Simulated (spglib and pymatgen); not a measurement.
```yaml
crystal:
  lattice:
    - [7.78789, -2.16371, 0.00000]
    - [7.78789, 2.16371, 0.00000]
    - [-6.01533, 0.00000, 7.84086]
  atoms:
    - { symbol: V, position: [0.26516, 0.73484, 0.25000] }
    - { symbol: V, position: [0.73484, 0.26516, 0.75000] }
    - { symbol: P, position: [0.67535, 0.66677, 0.65618] }
    - { symbol: P, position: [0.32465, 0.33323, 0.34382] }
    - { symbol: P, position: [0.33323, 0.32465, 0.84382] }
    - { symbol: P, position: [0.66677, 0.67535, 0.15618] }
    - { symbol: O, position: [0.88812, 0.11188, 0.25000] }
    - { symbol: O, position: [0.11188, 0.88812, 0.75000] }
    - { symbol: O, position: [0.49064, 0.77014, 0.48894] }
    - { symbol: O, position: [0.50936, 0.22986, 0.51106] }
    - { symbol: O, position: [0.22986, 0.50936, 0.01106] }
    - { symbol: O, position: [0.77014, 0.49064, 0.98894] }
    - { symbol: O, position: [0.44434, 0.74136, 0.17709] }
    - { symbol: O, position: [0.55566, 0.25864, 0.82291] }
    - { symbol: O, position: [0.25864, 0.55566, 0.32291] }
    - { symbol: O, position: [0.74136, 0.44434, 0.67709] }
    - { symbol: O, position: [0.01445, 0.50431, 0.69356] }
    - { symbol: O, position: [0.98555, 0.49569, 0.30644] }
    - { symbol: O, position: [0.49569, 0.98555, 0.80644] }
    - { symbol: O, position: [0.50431, 0.01445, 0.19356] }
```

Task: Compute the reciprocal basis b1, b2, b3 (a_i·b_j = 2π δ_ij).

Result: rows in 1/Å:
```
 0.4034  -1.4520   0.3095
 0.4034   1.4520   0.3095
 0.0000   0.0000   0.8013
```

Zone volume 0.9387 Å⁻³.

Task: Reduce the Γ-centred 8×8×5 Monkhorst–Pack mesh by symmetry and time reversal: how many points are left?

Result: 93 of 320.

Coordinates from mp-18942 of the Materials Project (computed, not measured). Worked out with spglib and pymatgen to 0.01 Å.
